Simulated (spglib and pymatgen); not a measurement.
Hf$_{3}$(CrGa$_{3}$)$_{2}$: orthorhombic, a = 5.3173 Å, b = 8.7397 Å, c = 7.7256 Å, α = 90.00°, β = 90.00°, γ = 90.00°.

Task: Give the spacings of the planes (0 1 -1) and (-1 2 -1) and the angle between them.

Result: d(0 1 -1) = 5.788 Å, d(-1 2 -1) = 3.094 Å, angle between normals 39.7°; both lie in the zone [111].

Task: Give the spacings of the planes (-1 -2 3) and (1 -2 2) and the angle between them.

Result: d(-1 -2 3) = 2.048 Å, d(1 -2 2) = 2.542 Å, angle between normals 52.3°; both lie in the zone [254].

Task: Give the spacings of the planes (-2 3 2) and (312) and the angle between them.

Result: d(-2 3 2) = 1.751 Å, d(312) = 1.584 Å, angle between normals 107.1°; both lie in the zone [4 10 -11].

The structure is the DFT-relaxed one (GGA, GGA+U or r2SCAN) of Materials Project entry mp-1190672. By spglib and pymatgen, symprec 0.01 Å.
